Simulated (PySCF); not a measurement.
Gas-phase reaction: 3 Ge2H6 + 2 Cl = 2 GeHCl + 4 GeH4

Energies from PySCF, thermal terms from the rigid-rotor harmonic-oscillator model, ideal gas at 1 bar. † marks an energy on the PBE0/def2-TZVP geometry and frequencies; other levels use their own. 6-31G* has spherical d functions here. Open shells (unrestricted): Cl (multiplicity 2); the rest are closed-shell singlets. Spin-orbit splitting is ignored; it lowers the true energy and changes the entropy of Cl. B3LYP is the form with VWN-RPA correlation. Ge: all electrons, no relativistic terms. GeHCl: computed as isolated molecules; such fragments, hydroxides, amides, oligomers or adducts are transient or little studied in the gas.

PBE0/def2-QZVP† gives ΔH°(298 K) = -247 kJ.

**Question.** What do HF/6-31G*, r2SCAN/def2-TZVP†, B3LYP/def2-TZVP† give?

**Answer.** HF/6-31G*: -133 kJ; r2SCAN/def2-TZVP†: -241 kJ; B3LYP/def2-TZVP†: -292 kJ. For scale, ΔH°(298 K) is -247 kJ at this level, -280 kJ at ωB97M-V/def2-TZVP†, and runs from -325 to -133 kJ over the 19 levels computed.
